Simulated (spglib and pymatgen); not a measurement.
# Ti₃H₃Au in Pm-3n

Space group Pm-3n (No. 223); a = b = c = 5.274 Å, α = β = γ = 90.00°

```json
[
 {"atom": "Ti", "site": "6c", "symmetry": "-4m.2", "x": "0.0000", "y": "0.5000", "z": "0.2500"},
 {"atom": "H", "site": "6d", "symmetry": "-4m.2", "x": "0.0000", "y": "0.2500", "z": "0.5000"},
 {"atom": "Au", "site": "2a", "symmetry": "m-3.", "x": "0.0000", "y": "0.0000", "z": "0.0000"}
]
```

All Au atoms are moved by 0.15 Å along [110], the rest is kept.

Problem. Give the symmetry of the changed crystal and its independent sites.

Solution. Orthorhombic, point group mm2 (order 4, from 48), Pearson symbol oS28. Geometry alone; nothing is said of energy. Sites in one of the equivalent settings:

Space group Ama2 (No. 40); a = 5.274 Å, b = c = 7.459 Å, α = β = γ = 90.00°

```json
[
 {"atom": "Ti", "site": "4a", "symmetry": "..2", "x": "0.0000", "y": "0.0000", "z": "0.5000"},
 {"atom": "Ti", "site": "4b", "symmetry": "m..", "x": "0.2500", "y": "0.1250", "z": "0.1250"},
 {"atom": "Ti", "site": "4b", "symmetry": "m..", "x": "0.2500", "y": "0.3750", "z": "0.3750"},
 {"atom": "H", "site": "4a", "symmetry": "..2", "x": "0.0000", "y": "0.0000", "z": "0.0000"},
 {"atom": "H", "site": "4b", "symmetry": "m..", "x": "0.2500", "y": "0.1250", "z": "0.3750"},
 {"atom": "H", "site": "4b", "symmetry": "m..", "x": "0.2500", "y": "0.3750", "z": "0.1250"},
 {"atom": "Au", "site": "4b", "symmetry": "m..", "x": "0.2500", "y": "0.2500", "z": "0.7701"}
]
```

The structure is the DFT-relaxed one (GGA, GGA+U or r2SCAN) of Materials Project entry mp-1104290. By spglib and pymatgen, symprec 0.01 Å.
